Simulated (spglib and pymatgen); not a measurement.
Al₃Ni₅ in Cmmm

Space group Cmmm (No. 65); a = 6.5557 Å, b = 7.4009 Å, c = 3.7253 Å, α = β = γ = 90.00°

| atom | site | symmetry | x | y | z |
|---|---|---|---|---|---|
| Al | 2b | mmm | 0.0000 | 0.5000 | 0.0000 |
| Al | 4j | m2m | 0.5000 | 0.2787 | 0.5000 |
| Ni | 2a | mmm | 0.0000 | 0.0000 | 0.0000 |
| Ni | 4e | ..2/m | 0.2500 | 0.2500 | 0.0000 |
| Ni | 4h | 2mm | 0.2241 | 0.5000 | 0.5000 |

All Ni atoms are moved by 0.15 Å along [001], the rest is kept.

Task: Give the symmetry of the changed crystal and its independent sites.

Result: Orthorhombic, point group mm2 (order 4, from 8), Pearson symbol oS16. (No energy is implied.) Sites in one of the equivalent settings:

Space group Cmm2 (No. 35); a = 6.5557 Å, b = 7.4009 Å, c = 3.7253 Å, α = 90.00°, β = 90.00°, γ = 90.00°

```csv
atom,site,symmetry,x,y,z
Al,2b,mm2,0.0000,0.5000,0.0000
Al,4e,m..,0.5000,0.2787,0.5000
Ni,2a,mm2,0.0000,0.0000,0.0403
Ni,4c,..2,0.2500,0.2500,0.0403
Ni,4d,.m.,0.2759,0.0000,0.5403
```

The structure is the DFT-relaxed one (GGA, GGA+U or r2SCAN) of Materials Project entry mp-16514. Worked out with spglib and pymatgen to 0.01 Å.
